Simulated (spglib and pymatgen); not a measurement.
**Ba$_{3}$Al$_{5}$: a form to analyse**

The cell below is in an arbitrary setting: basis, origin, orientation and order of atoms are not standard.

```
Ba3Al5
1.0
  -13.40761    -3.67182     7.94013
  -15.60918    -2.65056     2.37063
   13.52356    -1.97751    -5.70836
Al Ba
10 6
Cartesian
 -7.51128  -2.32457   0.82821
  7.12894  -1.82416  -3.09309
-13.39936  -3.47421   6.49306
  4.98081  -3.39566  -2.53212
-12.36816  -4.38065   4.14517
-14.51600  -5.95208   4.70604
 -4.94954  -1.94357   1.65953
 -6.33254  -2.87136   3.81018
-15.96137  -3.85522   5.66188
-14.57808  -2.92743   3.51115
-18.20207  -7.04934   5.96190
-24.96385  -6.06059   8.81608
 -9.07977  -4.86150   2.75712
  1.69242  -2.91481  -1.14407
 -5.72620  -5.35188   1.34156
 -1.66115  -2.42442   0.27149
```

Task: Determine the space group and list the independent atoms.

Result: Hexagonal, point group 6/mmm, Pearson symbol hP16; the primitive cell holds 16 atoms. Sites, in one of the equivalent choices of origin:

Space group P6₃/mmc (No. 194); a = b = 6.075 Å, c = 14.812 Å, α = β = 90.00°, γ = 120.00°

| atom | site | symmetry | x | y | z |
|---|---|---|---|---|---|
| Ba | 2a | -3m. | 0.0000 | 0.0000 | 0.0000 |
| Ba | 4f | 3m. | 0.6667 | 0.3333 | 0.1260 |
| Al | 6h | mm2 | 0.1549 | 0.3097 | 0.2500 |
| Al | 4f | 3m. | 0.3333 | 0.6667 | 0.1172 |

Coordinates from mp-261 of the Materials Project (computed, not measured). By spglib and pymatgen, symprec 0.01 Å.
